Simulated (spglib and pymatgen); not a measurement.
## Cs2CoO3 in Cmce

Space group Cmce (No. 64); a = 6.107 Å, b = 12.793 Å, c = 13.997 Å, α = 90.00°, β = 90.00°, γ = 90.00°

```csv
atom,site,symmetry,x,y,z
Cs,8f,m..,0.0000,0.0571,0.1404
Cs,8f,m..,0.0000,0.3600,0.0770
Co,8f,m..,0.0000,0.2380,0.3245
O,8f,m..,0.0000,0.3223,0.4247
O,8f,m..,0.0000,0.1049,0.3583
O,8e,.2.,0.2500,0.2672,0.2500
```

Q: Decompose the zone-centre vibrations into irreducible representations and say which are IR or Raman active.

A: Point group mmm, 24 atoms in the primitive cell, 72 modes. Γ = 11Ag + 7B1g + 6B2g + 12B3g + 6Au + 12B1u + 11B2u + 7B3u. Acoustic: B1u + B2u + B3u. IR active: 11B1u + 10B2u + 6B3u. Raman active: 11Ag + 7B1g + 6B2g + 12B3g. Silent: 6Au. (Labels as in phonopy's character tables, standard setting.)

Q: Can this crystal be polar, piezoelectric or chiral, and how many independent tensor components has it?

A: 
* **Point group**: mmm
* **Centre of inversion**: yes
* **Chiral (Sohncke) group**: no
* **Spontaneous polarisation**: forbidden
* **Dielectric tensor**: 3 independent; non-zero ε11, ε22, ε33
* **Piezoelectric tensor**: all zero
* **Elastic tensor**: 9 independent; non-zero C11, C12, C13, C22, C23, C33, C44, C55, C66

(Cartesian frame: a along x, b in the xy plane; Voigt indices.)

Coordinates from mp-540730 of the Materials Project (computed, not measured). (spglib and pymatgen; tolerance 0.01 Å.)
